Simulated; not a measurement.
The band gap in a series of structures.

Cell A: a slab of TiO2 (rutile, P4₂/mnm) cut along (001), 12 atoms, square cell of 4.64 Å (21.6 Å²), symmetry P-42₁m, 4.7 Å thick under 16 Å of vacuum, in-plane vectors held at the crystal's; planes from bottom to top: (O2 | Ti | Ti | O2) × 2; added, foreign or displaced atoms, within the planes: two times Ti bound to 6 O at 1.82–2.42 Å; spin state with PBE: run without spin, k-point mesh 7×7×1.
```xyz
12
Lattice="4.6433 0.0000 0.0000 0.0000 4.6433 0.0000 0.0000 0.0000 20.4458" Properties=species:S:1:pos:R:3 pbc="T T T"
Ti     2.3217     2.3217     8.9553
Ti     0.0000     0.0000     8.3933
O      3.3425     3.3425     7.8546
O      1.3008     1.3008     7.8546
O      0.9810     3.6623     9.5029
O      3.6623     0.9810     9.5029
Ti     2.3217     2.3217    12.0525
Ti     0.0000     0.0000    11.4905
O      3.3027     3.3027    10.9429
O      1.3406     1.3406    10.9429
O      1.0208     3.6225    12.5912
O      3.6225     1.0208    12.5912
```

Cell B: a slab of TiO2 (rutile, P4₂/mnm) cut along (110), 24 atoms, rectangular cell of 2.96 × 6.57 Å (19.5 Å²), symmetry Pmma, 12.7 Å thick under 16 Å of vacuum, in-plane vectors held at the crystal's; planes from bottom to top: (O | Ti2O2 | O) × 4; all atoms within 0.5 Å of the crystal's sites, so no reconstruction; spin state with PBE: run without spin, k-point mesh 10×5×1.
```
CELL_PARAMETERS angstrom
      2.96386     0.00000     0.00000
      0.00000     6.56664     0.00000
      0.00000     0.00000    28.41989
ATOMIC_POSITIONS crystal
  Ti 0.00000 0.00000 0.31432
  Ti 0.50000 0.50000 0.33187
  O  0.50000 0.00000 0.27689
  O  0.50000 0.00000 0.36763
  O  0.00000 0.68845 0.31897
  O  0.00000 0.31155 0.31897
  Ti 0.00000 0.50000 0.44639
  Ti 0.50000 0.00000 0.43144
  O  0.50000 0.50000 0.39511
  O  0.50000 0.50000 0.48617
  O  0.00000 0.19592 0.43986
  O  0.00000 0.80408 0.43986
  Ti 0.00000 0.00000 0.55361
  Ti 0.50000 0.50000 0.56856
  O  0.50000 0.00000 0.51383
  O  0.50000 0.00000 0.60489
  O  0.00000 0.69592 0.56014
  O  0.00000 0.30408 0.56014
  Ti 0.00000 0.50000 0.68568
  Ti 0.50000 0.00000 0.66813
  O  0.50000 0.50000 0.63237
  O  0.50000 0.50000 0.72311
  O  0.00000 0.18845 0.68103
  O  0.00000 0.81155 0.68103
```

Cell C: a slab of TiO2 (rutile, P4₂/mnm) cut along (101), 24 atoms, rectangular cell of 4.64 × 5.51 Å (25.6 Å²), symmetry P2₁/c, 9.0 Å thick under 16 Å of vacuum, in-plane vectors held at the crystal's; planes from bottom to top: (O2 | Ti2 | O2) × 4; all atoms within 0.5 Å of the crystal's sites, so no reconstruction; spin state with PBE: run without spin, k-point mesh 7×6×1.
```
CELL_PARAMETERS angstrom
      4.64332     0.00000     0.00000
      0.00000     5.50862     0.00000
      0.00000     0.00000    25.01544
ATOMIC_POSITIONS crystal
  Ti 0.55536 0.49292 0.35356
  Ti 0.94464 0.99292 0.35356
  O  0.72046 0.23491 0.32077
  O  0.29895 0.79828 0.37960
  O  0.77954 0.73491 0.32077
  O  0.20105 0.29828 0.37960
  Ti 0.46181 0.81323 0.44739
  Ti 0.03819 0.31323 0.44739
  O  0.70212 0.51903 0.42055
  O  0.30619 0.08821 0.48066
  O  0.79788 0.01903 0.42055
  O  0.19381 0.58821 0.48066
  Ti 0.53819 0.08152 0.55261
  Ti 0.96181 0.58152 0.55261
  O  0.69381 0.80654 0.51934
  O  0.29788 0.37572 0.57945
  O  0.80619 0.30654 0.51934
  O  0.20212 0.87572 0.57945
  Ti 0.44464 0.40183 0.64644
  Ti 0.05536 0.90183 0.64644
  O  0.70105 0.09647 0.62040
  O  0.27954 0.65983 0.67923
  O  0.79895 0.59647 0.62040
  O  0.22046 0.15983 0.67923
```

Computed with an electronic-structure code (plane waves, PAW), the program's default PAW set, cutoff 420 eV, 500 eV for r2SCAN. The structures are at rest with PBE, within the held lattices; other levels are single points on them. HSE06 runs on coarser k-point meshes, its gaps mended by the PBE difference between the two meshes. Neutral cells; Fermi-Dirac smearing of at most 0.05 eV in the solids, energies taken to zero width. The lattices are those relaxed with PBE, so at other levels the solids can be strained, which adds to the spread. Larger cells are relaxed from a start prepared with the learned potential CHGNet till forces fall under 0.03 eV/Å, which some starts already meet. Cells are local rest points, mostly with their start's symmetry. Values are for these cell sizes. A dispersion term ran beside these levels; it doesn't touch the electrons. Gaps are highest filled to lowest empty Kohn-Sham level on the run's k-point mesh, states of defects and surfaces included; edges off the mesh make the true gap smaller, and under 0.08 eV counts as none.

Task: Give the band gap (eV) at the level HSE06, cell by cell.

Result: 
```json
[
 {"system": "A", "HSE06": "4.27"},
 {"system": "B", "HSE06": "3.63"},
 {"system": "C", "HSE06": "3.69"}
]
```

With HSE06 the value is lowest for B and highest for A.

Task: Does the picture change with the functional?

Result: 
```
cell   PBE  r2SCAN
----  ----  ------
A     2.73    3.11
B     2.11    2.47
C     2.16    2.50
```

With PBE the value is lowest for B and highest for A. With r2SCAN the value is lowest for B and highest for A.

The program is a code for electronic structure.
